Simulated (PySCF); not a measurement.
CH4O2Si, SMILES C(=O)([SiH3])O. Atoms are numbered in the order given.

```xyz
8

O      1.0108     1.3000     0.2145
C      0.5420     0.1997     0.0733
O      1.3031    -0.9152     0.0656
Si    -1.3309    -0.1970    -0.1591
H      2.2255    -0.6288     0.1905
H     -1.5087    -0.9214    -1.4470
H     -2.0723     1.0894    -0.1671
H     -1.7749    -1.0587     0.9703
```
Charge 0, spin multiplicity 1.

Geometry: ωB97X-D3(BJ)/def2-SVP. One conformer was computed; it need not be the lowest.

Level of theory: KT2/pcSseg-1 (PySCF).

GIAO shieldings, no solvent; atoms alike by connectivity are averaged. δ = σ(ref) − σ: ¹⁷O against H2O (σ = 330.4 ppm); ¹³C against TMS (σ = 185.1 ppm); ²⁹Si against TMS (σ = 361.9 ppm); ¹H against TMS (σ = 31.47 ppm), references at their B3LYP-D3(BJ)/def2-TZVP geometries, non-relativistic.

```json
[
 {"nucleus": "¹⁷O", "atoms": "O1", "count": "1", "δ (ppm)": "496.6"},
 {"nucleus": "¹⁷O", "atoms": "O3", "count": "1", "δ (ppm)": "248.1"},
 {"nucleus": "¹³C", "atoms": "C2", "count": "1", "δ (ppm)": "169.4"},
 {"nucleus": "²⁹Si", "atoms": "Si4", "count": "1", "δ (ppm)": "-84.1"},
 {"nucleus": "¹H", "atoms": "H5", "count": "1", "δ (ppm)": "6.26"},
 {"nucleus": "¹H", "atoms": "H6, H7, H8", "count": "3", "δ (ppm)": "4.43"}
]
```
